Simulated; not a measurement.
# Converging the exciton binding of SnH5CN2Cl3 (Amm2) with the mesh, part 2 of 2

Aim: see how the lowest exciton of SnH5CN2Cl3 (Amm2) moves with the mesh, and the price.

Bethe-Salpeter equation with static RPA screening on PBE, plane waves, PAW; PAW set soft_1. Known limits of the many-body steps: not at the basis limit; no spin-orbit coupling; coarse k mesh; bindings not settled in the k mesh.

So far. Step 3 (2×4×4 mesh, bands v10 to c8, scissors 1.068 eV …): The lowest singlet stands at 1.983 eV, 0.383 eV under the least direct gap on its mesh; the first exciton run gave 1.904 eV and 0.418 eV.

### Step 4. 4×4×4 mesh, bands v10 to c8, scissors 1.068 eV, screening to 150 eV, broadening 0.15 eV

The wider an exciton spreads, the denser the mesh its binding needs; here is another one.

Input file input.yaml:

```yaml
crystal:
  lattice:
    - [6.040487, 0.0, 0.0]
    - [0.0, 3.859191, 4.153885]
    - [0.0, -3.859191, 4.153885]
  atoms:
    - { symbol: Sn, position: [0.5, 0.372251, 0.372251] }
    - { symbol: H, position: [0.205496, 0.725508, 0.725508] }
    - { symbol: H, position: [0.794504, 0.725508, 0.725508] }
    - { symbol: H, position: [0.329683, 0.916176, 0.916176] }
    - { symbol: H, position: [0.670317, 0.916176, 0.916176] }
    - { symbol: H, position: [0.0, 0.053322, 0.053322] }
    - { symbol: C, position: [0.0, 0.921717, 0.921717] }
    - { symbol: "N", position: [0.191086, 0.847581, 0.847581] }
    - { symbol: "N", position: [0.808914, 0.847581, 0.847581] }
    - { symbol: Cl, position: [0.5, 0.855812, 0.351215] }
    - { symbol: Cl, position: [0.5, 0.351215, 0.855812] }
    - { symbol: Cl, position: [0.0, 0.393951, 0.393951] }
kpoints:
  mp_grid: { grid: [4, 4, 4] }
hamiltonian:
  xc: pbe
  pseudopotentials: { kind: paw, paw: { folder: soft_1 } }
scf:
  occupations: { method: fixed }
gw:
  n_empty_bands: 314
  ecut_chi: 150
  qp_bands: [v1, c1]
  qp_kpoints: []
  bse:
    transition_bands: [v10, c8]
    qp_source: scissors
    spin: singlet
    broadening: 0.15
    e_max: 8
    de: 0.05
    n_excitons: 12
    scissors: 1.068
```

On the command line:

```console
> dft run input.yaml --threads 2 --pin off --max-ram 92160MiB --backend cuda --events-out ev --progress --plain --runs-dir out --devices 1 --max-vram 13GiB
```

Numbers of over 12 decimals in the logs are rounded to 6 here.

What it wrote:

```text
GPUs: using 1 of 1 available (devices: 1).
[...]
GPU FFT provider: cuFFT
GPU libraries: cuBLAS 13.8.2, cuFFT 12.4.0, cuSOLVER 12.3.4
Crystal: 12 atoms, lattice volume = 193.666 Å³
Basis set: ecut = 420 eV, 3785 PW (Γ)
Bands: 39, of which v1, the nominal top of the filled ones, is band 27 counted from 1 (26 counted from 0)
Symmetry: 4 space group operations
[...]
k-points: 21 of 64 (time reversal used)
[...]
k-point 20: bands = [... 23 lower, 0.2627, 0.6812, 0.8578, 2.7163, 4.0230, 4.3462, 4.4176, 5.6842, ... 8 higher]
--- G₀W₀: static screening alone, 64 q-points, 314 empty bands' worth ---
[...]
no quasiparticle row is asked (gw.qp_kpoints: []): no self-energy is formed
[...]
direct gap over the transition bands E_g = 2.3747 eV
[...]
solver: dense (5120 poles)
[...]
[key lines of the parts left out:]
SCF converged after 9 iterations
Free energy (F): -10367.428157 eV
Fermi energy:    2.716299 eV
```

It took 55 s on 1 × NVIDIA H100 80GB HBM3 (shared by 6 runs) with 2 threads of AMD EPYC 7R13 (Zen 3), shared host; peak memory 2.8 GiB; 81 s of CPU time.

Numbers from this step:

```
RPA ε∞ on this mesh (eigenvalues)                              : 4.705, 5.013, 5.236
lowest singlet exciton                                         : 2.044 eV
binding of the lowest state below the direct gap               : 0.3303 eV
first strong exciton (over a fiftieth of the strongest listed) : 2.044 eV
direct gap of the transition levels                            : 2.375 eV
transitions in the window                                      : 5120
```

The binding is 0.93 times the screened Coulomb term of one mesh cell (0.35 eV), so it is not shown settled.

The lowest singlet stands at 2.044 eV, 0.330 eV under the least direct gap on its mesh; the first exciton run gave 1.904 eV and 0.418 eV.

The ε₂ has structure finer than the step of the table below, so its rows give means over 0.25 eV, whole bins alone (the curve runs from 0 to 8 eV). Peaks (eV: height): BSE xx 2.050: 5.87, 2.800: 11.2, 3.650: 5.25, 5.000: 5.18; BSE yy 2.450: 7.42, 2.900: 8.73, 3.700: 5.92; BSE zz 2.350: 8.43, 2.850: 9.50, 3.700: 6.21; no interaction, no local fields xx 3.250: 5.82, 4.100: 5.66, 4.500: 5.24, 6.150: 5.39; no interaction, no local fields yy 2.800: 2.77, 3.550: 5.22, 4.150: 6.69, 5.850: 3.29.

Lorentzian half-width 0.15 eV; transition window only. Limits: finite bands, cutoff and mesh; no spin-orbit coupling; exciton not shown settled in the k mesh. Table of ε₂ by photon energy; means over each step:

| photon energy (eV) | BSE xx | BSE yy | BSE zz | no interaction, no local fields xx | no interaction, no local fields yy | no interaction, no local fields zz |
| --- | --- | --- | --- | --- | --- | --- |
| 0.25 | 0.0319 | 0.0247 | 0.0293 | 0.0136 | 0.0112 | 0.0133 |
| 0.50 | 0.0681 | 0.0518 | 0.0616 | 0.0283 | 0.0230 | 0.0275 |
| 0.75 | 0.115 | 0.0846 | 0.101 | 0.0455 | 0.0364 | 0.0436 |
| 1.00 | 0.183 | 0.128 | 0.155 | 0.0673 | 0.0523 | 0.0630 |
| 1.25 | 0.303 | 0.193 | 0.236 | 0.0980 | 0.0727 | 0.0883 |
| 1.50 | 0.571 | 0.300 | 0.378 | 0.147 | 0.100 | 0.124 |
| 1.75 | 1.52 | 0.516 | 0.684 | 0.244 | 0.142 | 0.179 |
| 2.00 | 4.70 | 1.11 | 1.64 | 0.526 | 0.214 | 0.281 |
| 2.25 | 3.03 | 3.75 | 5.75 | 1.77 | 0.370 | 0.527 |
| 2.50 | 3.10 | 6.11 | 5.84 | 1.88 | 0.905 | 1.53 |
| 2.75 | 8.80 | 5.56 | 6.95 | 1.01 | 2.37 | 2.85 |
| 3.00 | 5.33 | 7.19 | 7.01 | 1.93 | 1.93 | 2.42 |
| 3.25 | 3.51 | 5.12 | 5.81 | 4.89 | 3.70 | 4.55 |
| 3.50 | 4.46 | 3.88 | 4.09 | 3.03 | 4.79 | 5.07 |
| 3.75 | 4.29 | 5.09 | 5.46 | 3.31 | 3.48 | 3.92 |
| 4.00 | 2.76 | 2.61 | 2.78 | 4.48 | 4.68 | 5.17 |
| 4.25 | 2.87 | 2.19 | 2.20 | 4.06 | 5.43 | 5.86 |
| 4.50 | 2.58 | 2.34 | 1.89 | 4.63 | 4.76 | 5.10 |
| 4.75 | 2.88 | 2.35 | 2.06 | 3.15 | 3.04 | 3.29 |
| 5.00 | 4.56 | 2.19 | 2.10 | 3.16 | 2.45 | 2.56 |
| 5.25 | 2.66 | 2.04 | 2.56 | 2.95 | 2.16 | 2.12 |
| 5.50 | 1.85 | 1.47 | 2.31 | 2.56 | 2.31 | 2.16 |
| 5.75 | 1.80 | 1.37 | 1.51 | 2.95 | 2.97 | 2.96 |
| 6.00 | 1.42 | 1.84 | 1.54 | 4.34 | 2.70 | 3.25 |
| 6.25 | 0.981 | 1.85 | 1.67 | 5.07 | 1.73 | 2.07 |
| 6.50 | 0.650 | 1.83 | 1.62 | 4.02 | 1.67 | 2.11 |
| 6.75 | 0.493 | 1.96 | 1.68 | 3.03 | 1.97 | 2.17 |
| 7.00 | 0.518 | 1.33 | 1.71 | 2.35 | 1.85 | 1.69 |
| 7.25 | 0.598 | 1.25 | 1.95 | 1.77 | 1.99 | 1.75 |
| 7.50 | 0.566 | 1.09 | 1.96 | 1.29 | 1.87 | 1.88 |
| 7.75 | 0.844 | 0.909 | 1.49 | 0.956 | 1.69 | 1.53 |

### Step 5. Side by side

Times are wall times on 1 × NVIDIA H100 80GB HBM3 (shared by 6 runs) with 2 threads of AMD EPYC 7R13 (Zen 3), shared host, good to a factor of about two.

| mesh | window | start | shift (eV) | cutoff (eV) | matrix size | direct gap (eV) | lowest singlet (eV) | binding (eV) | mesh cell's term (eV) | time |
| --- | --- | --- | --- | --- | --- | --- | --- | --- | --- | --- |
| 2×2×2 | v10–c8 | PBE | 1.068 | 150 | 640 | 2.321 | 1.904 | 0.418 | 0.372 | 12 s |
| 2×4×4 | v10–c8 | PBE | 1.068 | 150 | 2560 | 2.366 | 1.983 | 0.383 | 0.384 | 35 s |
| 4×4×4 | v10–c8 | PBE | 1.068 | 150 | 5120 | 2.375 | 2.044 | 0.330 | 0.355 | 55 s |

### Step 6. What came out

| Property | Result |
| --- | --- |
| 2×2×2 | lowest singlet 1.904 eV, binding 0.418 eV |
| 2×4×4 | lowest singlet 1.983 eV, binding 0.383 eV |
| 4×4×4 | lowest singlet 2.044 eV, binding 0.330 eV |

From 2×2×2 to 4×4×4 the binding goes from 0.418 eV to 0.330 eV, for 4.7 times the time. The last step moves it by −0.053 eV, so it is not yet converged. The direct gap itself changes between meshes, which hold other points or give another density: in the last step the exciton moved by +0.062 eV and the sampled gap by +0.009 eV. One cell of this mesh carries a screened Coulomb term of about 0.35 eV (Madelung constant of a cube times e² over ε∞ and the supercell's size, a rough estimate for this lattice), and the binding is 0.93 times that, so much of it may be the mesh's own, and it is not shown settled. The window of bands is narrow; wider windows bind more. These are zero-momentum states under the direct gap; where the gap is indirect they can lie above it. The many-body steps are scalar-relativistic: spin-orbit coupling is not in them.

[Paths, hosts, dates, memory and timing lines, banners, echoed tables and standing remarks are left out of the program output.]

[Logs are printed without paths, hosts, clocks, repeated set-up lines and the standing remarks that a program may print on its own settings, such as how far it seeks lower states.]

[Runs of the session that timed out or met a known fault of the program may be left out.]

[Cells called generated may have been cut or substituted from an entry of the Crystallography Open Database or the Materials Project.]

[Hosts, paths, dates, database ids (printed as entryN), source tags and the programs' standing remarks are cut or masked in the printed files.]
